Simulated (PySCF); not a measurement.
diethyl selenide (C$_{4}$H$_{10}$Se), singlet, geometry from GFN2-xTB, with bond 13-5 at 1.6 times its length; PySCF with TPSS/6-31G.

The PySCF input:
```python
from pyscf import gto, scf, dft

mol = gto.Mole()
mol.atom = '''
    C     2.628920    0.239951   -0.514784
    C     1.164019    0.578068   -0.707328
    Se    0.028790   -0.458530    0.540230
    C    -1.646611    0.555518    0.290448
    C    -2.271901    0.360809   -1.076266
    H     2.944126    0.470556    0.501081
    H     2.803606   -0.819277   -0.695434
    H     3.238174    0.816368   -1.209017
    H     0.969307    1.632172   -0.500315
    H     0.839215    0.340762   -1.721815
    H    -1.409875    1.604561    0.479191
    H    -2.309376    0.195954    1.079082
    H    -2.586516   -1.325880   -1.368982
    H    -1.617887    0.732459   -1.862158
    H    -3.214180    0.903747   -1.131634
'''
mol.basis = '6-31g'
mol.charge = 0
mol.spin = 0
mol.verbose = 4
mol.build()

mf = dft.RKS(mol)
mf.xc = 'tpss'
mf.init_guess = 'vsap'
mf.kernel()
```

The log (banner, timings and long lists left out):

```
PySCF version 2.14.0

[INPUT] verbose = 4
[INPUT] num. atoms = 15
[INPUT] num. electrons = 68
[INPUT] charge = 0
[INPUT] spin (= nelec alpha-beta = 2S) = 0
[INPUT] symmetry False subgroup None
[INPUT] Mole.unit = angstrom
[INPUT] Symbol           X                Y                Z      unit          X                Y                Z       unit  Magmom
[INPUT]  1 C      2.628920000000   0.239951000000  -0.514784000000 AA    4.967938803392   0.453441673316  -0.972800773308 Bohr   0.0
[INPUT]  2 C      1.164019000000   0.578068000000  -0.707328000000 AA    2.199677113790   1.092390201375  -1.336656200236 Bohr   0.0
[INPUT]  3 Se     0.028790000000  -0.458530000000   0.540230000000 AA    0.054405215126  -0.866496119897   1.020886744274 Bohr   0.0
[INPUT]  4 C     -1.646611000000   0.555518000000   0.290448000000 AA   -3.111643823696   1.049776877266   0.548867173428 Bohr   0.0
[INPUT]  5 C     -2.271901000000   0.360809000000  -1.076266000000 AA   -4.293270672125   0.681830193278  -2.033847977181 Bohr   0.0
[INPUT]  6 H      2.944126000000   0.470556000000   0.501081000000 AA    5.563591816211   0.889221966271   0.946905856223 Bohr   0.0
[INPUT]  7 H      2.803606000000  -0.819277000000  -0.695434000000 AA    5.298047501187  -1.548209150155  -1.314179797711 Bohr   0.0
[INPUT]  8 H      3.238174000000   0.816368000000  -1.209017000000 AA    6.119262003687   1.542711936859  -2.284711009943 Bohr   0.0
[INPUT]  9 H      0.969307000000   1.632172000000  -0.500315000000 AA    1.831724760624   3.084358068184  -0.945458326012 Bohr   0.0
[INPUT] 10 H      0.839215000000   0.340762000000  -1.721815000000 AA    1.585886509627   0.643946853659  -3.253758787168 Bohr   0.0
[INPUT] 11 H     -1.409875000000   1.604561000000   0.479191000000 AA   -2.664277619871   3.032180840158   0.905539751356 Bohr   0.0
[INPUT] 12 H     -2.309376000000   0.195954000000   1.079082000000 AA   -4.364088158644   0.370299393013   2.039169445948 Bohr   0.0
[INPUT] 13 H     -2.586516000000  -1.325880000000  -1.368982000000 AA   -4.887806856806  -2.505550074038  -2.587001049459 Bohr   0.0
[INPUT] 14 H     -1.617887000000   0.732459000000  -1.862158000000 AA   -3.057363330494   1.384146907473  -3.518968620668 Bohr   0.0
[INPUT] 15 H     -3.214180000000   0.903747000000  -1.131634000000 AA   -6.073919915055   1.707834315897  -2.138478333246 Bohr   0.0

nuclear repulsion = 354.663104734071
number of shells = 51
number of NR pGTOs = 218
number of NR cGTOs = 83
basis = 6-31g
ecp = {}

******** <class 'pyscf.dft.rks.RKS'> ********
method = RKS
initial guess = vsap
damping factor = 0
level_shift factor = 0
DIIS = <class 'pyscf.scf.diis.CDIIS'>
diis_start_cycle = 1
diis_space = 8
diis_damp = 0
SCF conv_tol = 1e-09
SCF conv_tol_grad = None
SCF max_cycles = 50
direct_scf = True
direct_scf_tol = 1e-13
XC library pyscf.dft.libxc version 7.1.2
    S. Lehtola, C. Steigemann, M. J. T. Oliveira, and M. A. L. Marques,  SoftwareX 7, 1–5 (2018)
XC functionals = tpss
    J. Tao, J. P. Perdew, V. N. Staroverov, and G. E. Scuseria,  Phys. Rev. Lett. 91, 146401 (2003)
    J. P. Perdew, J. Tao, V. N. Staroverov, and G. E. Scuseria,  J. Chem. Phys. 120, 6898 (2004)
    J. Tao, J. P. Perdew, V. N. Staroverov, and G. E. Scuseria,  Phys. Rev. Lett. 91, 146401 (2003)
    J. P. Perdew, J. Tao, V. N. Staroverov, and G. E. Scuseria,  J. Chem. Phys. 120, 6898 (2004)
radial grids:
    Treutler-Ahlrichs [JCP 102, 346 (1995); DOI:10.1063/1.469408] (M4) radial grids

becke partition: Becke, JCP 88, 2547 (1988); DOI:10.1063/1.454033
pruning grids: <function nwchem_prune>
grids dens level: 3
symmetrized grids: False
atomic radii adjust function: <function treutler_atomic_radii_adjust>
small_rho_cutoff = 0
Set gradient conv threshold to 3.16228e-05
tot grids = 174976
  HOMO = -0.442812442149405  LUMO = -0.317515015172254  gap/eV = 3.40952
init E= -2557.73824701336
  HOMO = 0.1220935504939  LUMO = 0.198520974824772  gap/eV = 2.07970
cycle= 1 E= -2555.71221794205  delta_E= 2.03  |g|= 3.13  |ddm|= 7.23
  HOMO = -0.58054739146147  LUMO = -0.482360747022238  gap/eV = 2.67179
cycle= 2 E= -2547.87175523232  delta_E= 7.84  |g|= 5.45  |ddm|= 9.46
  HOMO = -0.19556105251362  LUMO = -0.151600459089374  gap/eV = 1.19623
cycle= 3 E= -2559.14007757408  delta_E= -11.3  |g|= 0.961  |ddm|= 6.85
  HOMO = -0.127194537941246  LUMO = -0.0840913222495669  gap/eV = 1.17290
cycle= 4 E= -2559.25865422067  delta_E= -0.119  |g|= 0.828  |ddm|= 2.69
  HOMO = -0.155077238797193  LUMO = -0.05411073800822  gap/eV = 2.74744
cycle= 5 E= -2559.45135354018  delta_E= -0.193  |g|= 0.169  |ddm|= 1.27
  HOMO = -0.181957366711125  LUMO = -0.0444005126783376  gap/eV = 3.74311
cycle= 6 E= -2559.46053619878  delta_E= -0.00918  |g|= 0.0892  |ddm|= 0.378
  HOMO = -0.177136359208141  LUMO = -0.0394145233315748  gap/eV = 3.74760
cycle= 7 E= -2559.46274346914  delta_E= -0.00221  |g|= 0.0245  |ddm|= 0.107
  HOMO = -0.176447994285169  LUMO = -0.0408943538263284  gap/eV = 3.68860
cycle= 8 E= -2559.46286816401  delta_E= -0.000125  |g|= 0.0101  |ddm|= 0.0313
  HOMO = -0.176322044177523  LUMO = -0.0409467790734817  gap/eV = 3.68375
cycle= 9 E= -2559.46290026001  delta_E= -3.21e-05  |g|= 0.00158  |ddm|= 0.0108
  HOMO = -0.176401717272152  LUMO = -0.0407273694033923  gap/eV = 3.69189
cycle= 10 E= -2559.46290080269  delta_E= -5.43e-07  |g|= 0.00105  |ddm|= 0.00402
  HOMO = -0.176392017968031  LUMO = -0.0407375578300386  gap/eV = 3.69135
cycle= 11 E= -2559.46290113877  delta_E= -3.36e-07  |g|= 0.000184  |ddm|= 0.00129
  HOMO = -0.176410622222524  LUMO = -0.0407499973092871  gap/eV = 3.69151
cycle= 12 E= -2559.46290114848  delta_E= -9.71e-09  |g|= 2.49e-05  |ddm|= 0.000368
  HOMO = -0.176406446860795  LUMO = -0.0407450155250149  gap/eV = 3.69154
cycle= 13 E= -2559.46290114864  delta_E= -1.58e-10  |g|= 1.87e-05  |ddm|= 0.000102
  HOMO = -0.176407967413762  LUMO = -0.0407467890290012  gap/eV = 3.69153
Extra cycle  E= -2559.46290114837  delta_E= 2.73e-10  |g|= 3.42e-05  |ddm|= 7.96e-05
converged SCF energy = -2559.46290114837
```
